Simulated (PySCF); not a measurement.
Gas-phase reaction: 5 HF + 2 C₃H₄ (allene) + 2 C₂HF₅ = 5 CH₃CF₃

Computed with PySCF (xtb for GFN2) and rigid-rotor harmonic-oscillator thermochemistry at 1 bar. † marks an energy on the PBE0/def2-TZVP geometry and frequencies; other levels use their own. 6-31G* has spherical d functions here. All species are closed-shell singlets. B3LYP is the form with VWN-RPA correlation.

B3LYP/6-31G* gives ΔH°(298 K) = -865 kJ.

What do LDA/def2-TZVP†, HF/def2-TZVP†, GFN2-xTB give?

LDA/def2-TZVP†: -768 kJ; HF/def2-TZVP†: -623 kJ; GFN2-xTB: -906 kJ. For scale, ΔH°(298 K) is -865 kJ at this level, -639 kJ at ωB97M-V/def2-TZVP†, and runs from -906 to -510 kJ over the 19 levels computed († marks an energy on the PBE0/def2-TZVP geometry).
